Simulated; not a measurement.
A run for the program: U-CCSD(T)/def2-TZVPPD on FIMg (SMILES [F][Mg][I]), a point of a bond scan (R = 2.026 Å). Elements past Kr take the def2 small-core potentials; no spin–orbit coupling. Files ending in .json are basis or fitting sets from the Basis Set Exchange. The run froze 15 orbitals, filled d shells among them.

Input for the program:
```yaml
crystal:
  periodic: [false, false, false]
  atoms:
    - {symbol: Mg, position_ang: [-0.00000000, -0.00000000, -1.60062692]}
    - {symbol: F, position_ang: [-0.00000000, -0.00000000, -3.35143998]}
    - {symbol: I, position_ang: [0.00000000, 0.00000000, 0.42508945]}
basis:
  gaussian:
    orbitals: def2-TZVPPD.json
correlation: {method: ccsd_t, electrons: outside_noble_gas}
scf: {omitted_lower_state_checks: [cluster_reference]}
magnetization: {spin_polarized: true, initial_magnetization: 0}
```

The head of its log:

```
WARN dft: RAYON_NUM_THREADS=1 ignored (pool sized by the plan → 1); use --threads N
Functional definition: HF
these checks for a lower state are left out or cut short: cluster_reference
integrals: 0.42 GiB planned
1096 factors; integrals over basis functions are off by at most 1.2e-3 eV
mean field: 0.53 GiB planned
mean field evaluation 1: about -16210.6566 eV, gradient 2.5e1 eV
mean field evaluation 2: about -16210.6589 eV, gradient 2.5e1 eV
mean field evaluation 4: about -16212.9907 eV, gradient 1.3e0 eV
mean field evaluation 8: about -16213.0164 eV, gradient 2.6e-4 eV
mean field -16213.01643088 eV, -595.8173642575 hartree, gradient 1.8e-6 eV, S^2 0.000000; 0 other end points of the search recorded, 0 dependent functions left out
15 core orbitals not correlated
reference -16213.01643088 eV, -595.8173642575 hartree; 8, 8 occupied and 111, 111 virtual orbitals, 1096 factors
```

Question: What total energy does the run end on?

Answer: -596.2689 hartree (reference determinant -595.8174, T1 diagnostic 0.012).
